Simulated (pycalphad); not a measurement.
Effect of Al content in Ta-Al

Source of the numbers: pycalphad with the COST 507 light-alloy database (1999); pressure 1 atm. No gas phase is included, though pure Al would boil below 2720 °C. The data set is of 1999 and partly superseded. Phase fractions are per mole of atoms. Kinetics are ignored, which matters at the lower temperatures.

Problem. One of these alloys has its liquidus at 2517 °C, its solidus at 1997 °C, and holds SIGMA 0.86, bcc 0.14 at 777 °C. Which?
(A) Ta-15.4Al (at.%)
(B) Ta-61.6Al (at.%)
(C) Ta-23.1Al (at.%)

Solution. C, Ta-23.1Al (at.%). The others: Ta-15.4Al (at.%), liquidus 2720, solidus 1997; Ta-61.6Al (at.%), liquidus 1560, solidus 1553

Database names, with the compositions (at.%) that they take in these runs: SIGMA: Ta 72 Al 27.
